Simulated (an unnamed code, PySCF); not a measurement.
Gas-phase reaction (SMILES): C[Si](C)(C)C[SiH3] + 5 [H][H] (H2) → 4 C (CH4) + 2 [SiH4] (SiH4); energy of full hydrogenation.

Each molecule is optimised on its own at B3LYP-D3(BJ)/def2-TZVP (unnamed code), one conformer each, not searched for the lowest. Cores are frozen in the correlated levels unless marked. Spin-orbit coupling is left out. No relativistic terms. CBS marks a two-point X^-3 extrapolation of the correlation energy; Hartree-Fock from the larger set. [CCSD(T)-MP2]/basis is that difference in the basis named. Thermal terms are rigid-rotor harmonic-oscillator values from B3LYP-D3(BJ) frequencies (unnamed code or PySCF) at 298.15 K and 1 atm. 1 Eh = 627.5095 kcal/mol.

```tsv
species	E, RI-MP2/CBS(aug-cc-pV(T+d)Z,aug-cc-pV(Q+d)Z)+[CCSD(T)-MP2]/aug-cc-pV(T+d)Z (unnamed code) (Eh)	E, PBE/def2-TZVPD (unnamed code) (Eh)	H - E (Eh)
C[Si](C)(C)C[SiH3]	-738.84789	-739.41243	0.17505
[H][H] (H2)	-1.17524	-1.16589	0.01336
C (CH4)	-40.46129	-40.46301	0.04840
[SiH4] (SiH4)	-291.46108	-291.72111	0.03520
```

Work out ΔE and ΔH at 298.15 K at the first level, then ΔH at the second.


1. ΔE = [4×(-40.46129) + 2×(-291.46108)] - [(-738.84789) + 5×(-1.17524)] = -0.04323 Eh = -27.1 kcal/mol at RI-MP2/CBS(aug-cc-pV(T+d)Z,aug-cc-pV(Q+d)Z)+[CCSD(T)-MP2]/aug-cc-pV(T+d)Z.
2. The terms H - E add up to 0.02215 Eh, so ΔH = (-0.04323 + (0.02215))×627.5095 = -13.2 kcal/mol.
3. At PBE/def2-TZVPD the same steps give ΔE = -32.9 and ΔH = -19.0 kcal/mol, a shift of -5.8 from the first level.
4. These values are not checked against measurement here, since the tables used lack a sound gas-phase enthalpy of formation for at least one species.
